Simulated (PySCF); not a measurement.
Gas-phase reaction: 3 Si2H6 + 3 C3H4 (cyclic) = 6 CH3SiH + C3H6 (propylene)

Method: PySCF energies plus ideal-gas RRHO corrections (1 bar). † marks an energy on the PBE0/def2-TZVP geometry and frequencies; other levels use their own. CCSD(T) freezes the core. 6-31G* has spherical d functions here. All species are closed-shell singlets. B3LYP is the form with VWN-RPA correlation. CH3SiH: computed as isolated molecules; such fragments, hydroxides, amides, oligomers or adducts are transient or little studied in the gas. CCSD(T) isn't extrapolated to the basis-set limit; its ΔH°(298 K) is 208.3 kJ in def2-SVP and 187.5 kJ in def2-TZVPP. The harmonic model lacks anharmonicity and excited electronic states, which grow with temperature; levels with a mode under 35 cm⁻¹ are left out. Internal rotation in Si2H6, CH3SiH, C3H6 (propylene) is treated as a harmonic vibration of one conformer, which makes the entropy rough.

ΔH° and ΔS° at 298 K: B3LYP/6-31G* 176 kJ, 272 J/K; CCSD(T)/def2-SVP† 208 kJ, 282 J/K; HF/6-31G* 136 kJ, 272 J/K; M06-2X/def2-TZVP† 201 kJ, 282 J/K; PBE0/def2-TZVP 253 kJ, 282 J/K.

Q: With the heat capacities included, give log10 K (1 bar) at 600, 800, 1000, 2000, 2500 K from B3LYP/6-31G*, CCSD(T)/def2-SVP†, HF/6-31G*, M06-2X/def2-TZVP†, PBE0/def2-TZVP.

A: 
| T (K) | B3LYP/6-31G* | CCSD(T)/def2-SVP† | HF/6-31G* | M06-2X/def2-TZVP† | PBE0/def2-TZVP |
|---|---|---|---|---|---|
| 600 | -1.1 | -3.4 | 2.4 | -2.8 | -7.3 |
| 800 | 2.5 | 0.9 | 5.2 | 1.4 | -2.0 |
| 1000 | 4.6 | 3.5 | 6.9 | 3.9 | 1.2 |
| 2000 | 8.3 | 8.1 | 9.6 | 8.3 | 7.0 |
| 2500 | 8.9 | 8.9 | 10.0 | 9.1 | 8.0 |
